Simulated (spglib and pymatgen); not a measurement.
This cell was written in a non-standard basis with a shifted origin.

```
CELL_PARAMETERS angstrom
     -4.33150     3.46479     7.43774
     -2.32587   -16.41021     5.83163
     10.20255    -6.83157    -2.45024
ATOMIC_POSITIONS crystal
  As 0.82956 0.51094 0.63947
  As 0.96796 0.07514 0.64187
  As 0.07586 0.21314 0.89467
  As 0.72686 0.34644 0.38517
  As 0.62546 0.84644 0.78377
  As 0.89576 0.57514 0.06967
  As 0.43606 0.86334 0.31757
  As 0.22206 0.71314 0.54087
  As 0.43606 0.36334 0.81757
  As 0.41136 0.70774 0.96797
  As 0.89056 0.01094 0.20047
  As 0.42176 0.20774 0.47837
  In 0.03966 0.36854 0.69687
  In 0.27066 0.86854 0.42787
  K  0.74566 0.70474 0.39977
  K  0.07946 0.86724 0.89017
  K  0.34936 0.52594 0.88387
  K  0.40376 0.54374 0.21747
  K  0.16746 0.71184 0.24077
  K  0.62406 0.21184 0.19737
  K  0.82026 0.69634 0.73687
  K  0.51786 0.37794 0.56497
  K  0.24316 0.04374 0.55687
  K  0.94336 0.54334 0.37607
  K  0.89156 0.02594 0.92607
  K  0.31566 0.19634 0.73227
  K  0.58226 0.52644 0.73397
  K  0.99386 0.87794 0.54097
  K  0.67326 0.86054 0.06507
  K  0.92646 0.36724 0.23717
  K  0.46636 0.04334 0.39907
  K  0.42326 0.02644 0.07497
  K  0.18386 0.36054 0.07567
  K  0.89846 0.20474 0.05257
  Nb 0.54426 0.70904 0.84847
  Nb 0.79106 0.20904 0.59527
```

Find the space group, the conventional cell and the occupied Wyckoff positions.

Monoclinic, point group m, Pearson symbol mP36; the primitive cell holds 36 atoms. Sites, in one of the equivalent choices of origin:

Space group Pc (No. 7); a = 9.2783 Å, b = 8.4071 Å, c = 17.8129 Å, α = γ = 90.00°, β = 120.02°

| atom | site | symmetry | x | y | z |
|---|---|---|---|---|---|
| K | 2a | 1 | 0.0941 | 0.7477 | 0.4101 |
| K | 2a | 1 | 0.9062 | 0.2380 | 0.0917 |
| K | 2a | 1 | 0.8386 | 0.4197 | 0.2575 |
| K | 2a | 1 | 0.1593 | 0.0795 | 0.7402 |
| K | 2a | 1 | 0.4572 | 0.2615 | 0.2571 |
| K | 2a | 1 | 0.5416 | 0.2289 | 0.7397 |
| K | 2a | 1 | 0.8400 | 0.0764 | 0.4185 |
| K | 2a | 1 | 0.1591 | 0.5765 | 0.0810 |
| K | 2a | 1 | 0.7335 | 0.7447 | 0.0743 |
| K | 2a | 1 | 0.2663 | 0.2283 | 0.4256 |
| Nb | 2a | 1 | 0.4944 | 0.6234 | 0.4228 |
| In | 2a | 1 | 0.5069 | 0.1155 | 0.0823 |
| As | 2a | 1 | 0.5131 | 0.0731 | 0.9269 |
| As | 2a | 1 | 0.4859 | 0.4493 | 0.0602 |
| As | 2a | 1 | 0.8020 | 0.0305 | 0.2247 |
| As | 2a | 1 | 0.2302 | 0.5361 | 0.2889 |
| As | 2a | 1 | 0.2260 | 0.0000 | 0.0771 |
| As | 2a | 1 | 0.7455 | 0.5052 | 0.4215 |

Structure: Materials Project mp-1224638, relaxed with DFT. Analysis: spglib and pymatgen, 0.01 Å.
